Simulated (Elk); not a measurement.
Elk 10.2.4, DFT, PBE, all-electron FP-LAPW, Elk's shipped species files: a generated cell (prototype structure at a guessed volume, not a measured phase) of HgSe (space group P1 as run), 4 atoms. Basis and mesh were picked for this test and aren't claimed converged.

- cell: 4.56, 4.56, 18.72 Å; 90, 90, 90°
- task: ground state
- xctype: 20
- swidth: 0.001 Hartree
- k mesh (ngridk): 4×4×1
- maxscl: 100
- rgkmax: 7 (default)
- empty states an atom (nempty): 4 (default)
- epspot (Hartree): 1e-06 (default)
- epsengy (Hartree): 0.0001 (default)
- k-points after symmetry: 16
- largest matrix size: 1108
- valence states: 50

One run each.

All on 4 threads, 1 BLAS thread. Base settings, kept where nothing else is said: mixtype = 3 (default), mixsdb = 5 (default), broydpm = [0.4, 0.15] (default), tefvit = false (default) (beta0, autolinengy not set). The settings tried:
- mixsdb = 8
- broydpm = [0.4, 0.01]
- mixsdb = 20
- mixtype = 1, beta0 = 0.1
- mixsdb = 2
- tefvit = true
- mixsdb = 3
- broydpm = [0.4, 0.5]
- the base settings
- mixsdb = 12
- mixtype = 0, beta0 = 0.1
- mixtype = 0, beta0 = 0.3
- mixtype = 1, beta0 = 0.05 (default)
- broydpm = [0.05, 0.15]
- autolinengy = true
- broydpm = [0.1, 0.15]
- broydpm = [0.7, 0.15]
- mixtype = 1, beta0 = 0.01
- broydpm = [0.2, 0.15]

Task: Name the extremes by self-consistent loops: fewest, most, and any that don't converge.

Result: Fewest self-consistent loops, with those close behind: mixsdb = 12 (25); mixsdb = 20 (25); mixsdb = 8 (26). Most among those that reach the base run's result: mixtype = 1, beta0 = 0.1 (82); mixtype = 1, beta0 = 0.05 (default) (78). No convergence: mixtype = 1, beta0 = 0.01 (without self-consistency in 100 loops); mixtype = 0, beta0 = 0.1 (without self-consistency in 100 loops); mixtype = 0, beta0 = 0.3 (without self-consistency in 100 loops); tefvit = true (without self-consistency in 100 loops). Converged, but to another result than the base run: autolinengy = true (off by energy 46 meV/atom; the energy is the lower one).

```
setting                              self-consistent loops            end
-----------------------------------  ---------------------  -------------
mixsdb = 12                                             25      converged
mixsdb = 20                                             25      converged
mixsdb = 8                                              26      converged
autolinengy = true                                      28   other result
broydpm = [0.7, 0.15]                                   29      converged
the base settings                                       30      converged
mixsdb = 3                                              30      converged
broydpm = [0.4, 0.5]                                    30      converged
broydpm = [0.2, 0.15]                                   33      converged
broydpm = [0.4, 0.01]                                   33      converged
broydpm = [0.1, 0.15]                                   41      converged
broydpm = [0.05, 0.15]                                  47      converged
mixsdb = 2                                              51      converged
mixtype = 1, beta0 = 0.05 (default)                     78      converged
mixtype = 1, beta0 = 0.1                                82      converged
mixtype = 1, beta0 = 0.01                              100  not converged
mixtype = 0, beta0 = 0.1                               100  not converged
mixtype = 0, beta0 = 0.3                               100  not converged
tefvit = true                                          100  not converged
```

An iteration's cost differs between solvers, so these counts don't give the time.
